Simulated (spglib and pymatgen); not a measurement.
## TaNbAl6: one structure

The cell below is in an arbitrary setting: basis, origin, orientation and order of atoms are not standard.

```xyz
8
Lattice="3.6570 -8.2626 -2.4311 6.1091 -5.9274 -0.6333 -9.6363 2.1237 2.2097" Properties=species:S:1:pos:R:3 pbc="T T T"
Al    -2.0230    -3.5666    -0.3878
Al     0.7236    -3.8743     0.3534
Al    -4.0945    -2.8125     1.4582
Al    -6.8546    -2.4917     0.7184
Al     1.0181    -6.5172    -0.7031
Al    -3.7866    -5.4684     0.4003
Nb    -2.3309    -0.9106     0.6701
Ta    -7.1491     0.1512     1.7749
```

Reduce this cell to its standard setting and name the space group.

Tetragonal, point group 4/mmm, Pearson symbol tP8; the primitive cell holds 8 atoms. Sites, in one of the equivalent choices of origin:

Space group P4/mmm (No. 123); a = b = 3.834 Å, c = 8.536 Å, α = β = γ = 90.00°

```csv
atom,site,symmetry,x,y,z
Ta,1d,4/mmm,0.5000,0.5000,0.5000
Al,1c,4/mmm,0.5000,0.5000,0.0000
Al,1b,4/mmm,0.0000,0.0000,0.5000
Al,4i,2mm.,0.0000,0.5000,0.2511
Nb,1a,4/mmm,0.0000,0.0000,0.0000
```

Structure: Materials Project mp-1217893, relaxed with DFT. By spglib and pymatgen, symprec 0.01 Å.
